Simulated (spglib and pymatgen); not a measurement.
Space group P-3m1 (No. 164); a = 7.531 Å, b = 7.531 Å, c = 6.089 Å, α = 90.00°, β = 90.00°, γ = 120.00°

```tsv
atom	site	symmetry	x	y	z
Cs	2d	3m.	0.3333	0.6667	0.2642
Ce	1a	-3m.	0.0000	0.0000	0.0000
Cl	6i	.m.	0.3351	0.1676	0.2388
```

**Question.** How many optical modes are there at Γ, of which symmetry, and which show in IR and Raman spectra?

**Answer.** Point group -3m, 9 atoms in the primitive cell, 27 modes. Γ = 3A1g + A2g + 4Eg + A1u + 4A2u + 5Eu. Acoustic: A2u + Eu. IR active: 3A2u + 4Eu. Raman active: 3A1g + 4Eg. Silent: A2g + A1u. (Labels as in phonopy's character tables, standard setting.)

**Question.** Can this crystal be polar, piezoelectric or chiral, and how many independent tensor components has it?

**Answer.** Point group: -3m
Centre of inversion: yes
Chiral (Sohncke) group: no
Spontaneous polarisation: forbidden
Dielectric tensor: 2 independent; non-zero ε11, ε22, ε33
Piezoelectric tensor: all zero
Elastic tensor: 6 independent; non-zero C11, C12, C13, C14, C22, C23, C24, C33, C44, C55, C56, C66

(Cartesian frame: a along x, b in the xy plane; Voigt indices.)

Coordinates from mp-1101094 of the Materials Project (computed, not measured). (spglib and pymatgen; tolerance 0.01 Å.)
